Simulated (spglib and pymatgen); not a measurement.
# K$_{4}$BeAs$_{2}$ in R-3m

Space group R-3m, hexagonal axes (No. 166); a = 5.683 Å, b = 5.683 Å, c = 25.832 Å, α = 90.00°, β = 90.00°, γ = 120.00°

```tsv
atom	site	symmetry	x	y	z
K	6c	3m	0.0000	0.0000	0.3762
K	6c	3m	0.0000	0.0000	0.2086
Be	3a	-3m	0.0000	0.0000	0.0000
As	6c	3m	0.0000	0.0000	0.0802
```

Problem. Describe the stacking of atomic layers parallel to (012) and the surface mesh of an ideal cut.

Solution. Surface mesh 5.683 Å × 9.215 Å, angle 90.0°, area 52.37 Å². The stacking repeats (up to a lateral shift) every 4.599 Å. Layers (atoms within 0.1 Å grouped), per mesh:

| layer | height (Å) | atoms | gap to next (Å) |
|---|---|---|---|
| 1 | 0.00 | K | 0.40 |
| 2 | 0.40 | As | 0.74 |
| 3 | 1.14 | Be | 0.74 |
| 4 | 1.88 | As | 0.40 |
| 5 | 2.28 | K | 0.78 |
| 6 | 3.06 | K | 0.76 |
| 7 | 3.82 | K | 0.78 |

Coordinates from mp-29584 of the Materials Project (computed, not measured). (spglib and pymatgen; tolerance 0.01 Å.)
